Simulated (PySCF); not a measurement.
Gas-phase reaction: N₂H₂ + 4 H ⇌ 2 NH₃

Energies from PySCF (xtb for GFN2), thermal terms from the rigid-rotor harmonic-oscillator model, ideal gas at 1 bar. 'Table' is the NASA 1993 thermochemical table (part measured, part estimated). † marks an energy on the PBE0/def2-TZVP geometry and frequencies; other levels use their own. MP2 and CCSD(T) freeze the core. 6-31G* has spherical d functions here. Open shells (unrestricted): H (multiplicity 2); the rest are closed-shell singlets. GFN2 has no spin-polarisation term. For this reaction the table lies outside the span of B3LYP, CCSD(T), M06-2X, MP2, PBE0, r2SCAN, ωB97M-V, ωB97X-V in their largest bases here; which side is off was not settled. MP2 isn't extrapolated to the basis-set limit; its ΔH°(298 K) is -1049.2 kJ in def2-SVP and -1122.1 kJ in def2-TZVPP. CCSD(T) isn't extrapolated to the basis-set limit; its ΔH°(298 K) is -1074.7 kJ in def2-SVP and -1145.9 kJ in def2-TZVPP. The harmonic model lacks anharmonicity and excited electronic states, which grow with temperature; levels with a mode under 35 cm⁻¹ are left out. The table's entry may be an old estimate for N₂H₂ (not checked at source).

ΔH° and ΔS° at 298 K: table -1176 kJ, -292 J/K; BLYP/def2-TZVP† -1120 kJ, -292 J/K; CCSD(T)/def2-SVP† -1075 kJ, -292 J/K; GFN2-xTB -1280 kJ, -292 J/K; HF/6-31G* -904 kJ, -292 J/K; MP2/def2-SVP† -1049 kJ, -292 J/K.

### Question
With the heat capacities included, give log10 K at 500, 600, 1000, 1800, 2000 K for each.

### Answer
```json
[
 {"T (K)": "500", "table": "107.3", "BLYP/def2-TZVP†": "101.5", "CCSD(T)/def2-SVP†": "96.7", "GFN2-xTB": "118.1", "HF/6-31G*": "78.8", "MP2/def2-SVP†": "94.1"},
 {"T (K)": "600", "table": "86.7", "BLYP/def2-TZVP†": "81.8", "CCSD(T)/def2-SVP†": "77.8", "GFN2-xTB": "95.6", "HF/6-31G*": "62.9", "MP2/def2-SVP†": "75.6"},
 {"T (K)": "1000", "table": "45.0", "BLYP/def2-TZVP†": "42.1", "CCSD(T)/def2-SVP†": "39.7", "GFN2-xTB": "50.3", "HF/6-31G*": "30.7", "MP2/def2-SVP†": "38.4"},
 {"T (K)": "1800", "table": "16.9", "BLYP/def2-TZVP†": "15.2", "CCSD(T)/def2-SVP†": "13.9", "GFN2-xTB": "19.7", "HF/6-31G*": "8.8", "MP2/def2-SVP†": "13.1"},
 {"T (K)": "2000", "table": "13.3", "BLYP/def2-TZVP†": "11.8", "CCSD(T)/def2-SVP†": "10.6", "GFN2-xTB": "15.9", "HF/6-31G*": "6.0", "MP2/def2-SVP†": "10.0"}
]
```
Ten kJ in ΔG° is worth 1.04 decades in K at 500 K and 0.26 at 2000 K. Holding ΔH° and ΔS° at their 298 K values would give 15.5 (table), 14.0 (BLYP/def2-TZVP†), 12.8 (CCSD(T)/def2-SVP†) at 2000 K.
